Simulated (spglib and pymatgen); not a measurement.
# La₂PBr₂: a form to analyse

Space group P-3m1 (No. 164); a = b = 4.2696 Å, c = 10.2033 Å, α = β = 90.00°, γ = 120.00°

| atom | site | symmetry | x | y | z |
|---|---|---|---|---|---|
| La | 2d | 3m. | 0.6667 | 0.3333 | 0.1607 |
| P | 1a | -3m. | 0.0000 | 0.0000 | 0.0000 |
| Br | 2d | 3m. | 0.3333 | 0.6667 | 0.3436 |

Problem. List the spots of the zero-order Laue zone for the beam along [101].

Solution. one of each Friedel pair, out to 0.81 1/Å (kinematic intensities, thin crystal, no double diffraction; above 0.5 % of the strongest):

| hkl | g (1/Å) | d (Å) | I (%) |
|---|---|---|---|
| 010 | 0.270 | 3.698 | 41 |
| 1 0 -1 | 0.288 | 3.476 | 5.8 |
| 1 -1 -1 | 0.288 | 3.476 | 19 |
| 1 1 -1 | 0.479 | 2.090 | 6.4 |
| 1 -2 -1 | 0.479 | 2.090 | 6.4 |
| 2 -1 -2 | 0.508 | 1.969 | 9.4 |
| 020 | 0.541 | 1.849 | 14 |
| 2 0 -2 | 0.575 | 1.738 | 100 |
| 2 -2 -2 | 0.575 | 1.738 | 18 |
| 1 2 -1 | 0.722 | 1.385 | 2.4 |
| 1 -3 -1 | 0.722 | 1.385 | 0.8 |
| 2 1 -2 | 0.742 | 1.348 | 10 |
| 2 -3 -2 | 0.742 | 1.348 | 55 |
| 3 -1 -3 | 0.774 | 1.293 | 2.1 |
| 3 -2 -3 | 0.774 | 1.293 | 1.9 |
| 030 | 0.811 | 1.233 | 45 |

The structure is the DFT-relaxed one (GGA, GGA+U or r2SCAN) of Materials Project entry mp-570988. By spglib and pymatgen, symprec 0.01 Å.
